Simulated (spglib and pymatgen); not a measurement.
Space group P-62m (No. 189); a = b = 8.2274 Å, c = 4.1420 Å, α = β = 90.00°, γ = 120.00°

| atom | site | symmetry | x | y | z |
|---|---|---|---|---|---|
| Dy | 3f | m2m | 0.0000 | 0.2344 | 0.0000 |
| Dy | 3g | m2m | 0.3991 | 0.3991 | 0.5000 |
| Fe | 1b | -62m | 0.0000 | 0.0000 | 0.5000 |
| Sb | 2c | -6.. | 0.3333 | 0.6667 | 0.0000 |

### Question
Decompose the zone-centre vibrations into irreducible representations and say which are IR or Raman active.

### Answer
Point group -6m2, 9 atoms in the primitive cell, 27 modes. Γ = 2A1' + 2A2' + 7E' + A1'' + 4A2'' + 2E''. Acoustic: E' + A2''. IR active: 6E' + 3A2''. Raman active: 2A1' + 6E' + 2E''. Silent: 2A2' + A1''. (Labels as in phonopy's character tables, standard setting.)

Structure: Materials Project mp-4189, relaxed with DFT. (spglib and pymatgen; tolerance 0.01 Å.)
